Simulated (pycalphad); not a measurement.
# Phase fractions of Zr-17.17Sn (wt.%)

CALPHAD calculation (pycalphad, COST 507 light-alloy database (1999)), 1 atm. These are 1990s assessments: newer ones move some temperatures and phases. Phase fractions are per mole of atoms. Diffusion is slow at the low end, where real alloys seldom reach equilibrium.

| T (°C) | LIQUID | BCC_A2 | SN3ZR5 | SNZR4 | HCP_A3 |
|---|---|---|---|---|---|
| 1527 | - | 1.000 | - | - | - |
| 1427 | - | 0.958 | 0.042 | - | - |
| 1327 | - | 0.897 | 0.103 | - | - |
| 1227 | - | 0.532 | - | 0.468 | - |
| 1127 | - | 0.445 | - | 0.555 | - |
| 1027 | - | 0.390 | - | 0.610 | - |
| 927 | - | - | - | 0.585 | 0.415 |
| 827 | - | - | - | 0.628 | 0.372 |
| 727 | - | - | - | 0.658 | 0.342 |
| 627 | - | - | - | 0.675 | 0.325 |
| 527 | - | - | - | 0.683 | 0.317 |
| 427 | - | - | - | 0.686 | 0.314 |
| 327 | - | - | - | 0.687 | 0.313 |
| 227 | - | - | - | 0.687 | 0.313 |

Database names, with the compositions (at.%) that they take in these runs: SN3ZR5: Zr 62 Sn 38; SNZR4: Zr 80 Sn 20. BCC_A2 is bcc; HCP_A3 is hcp.
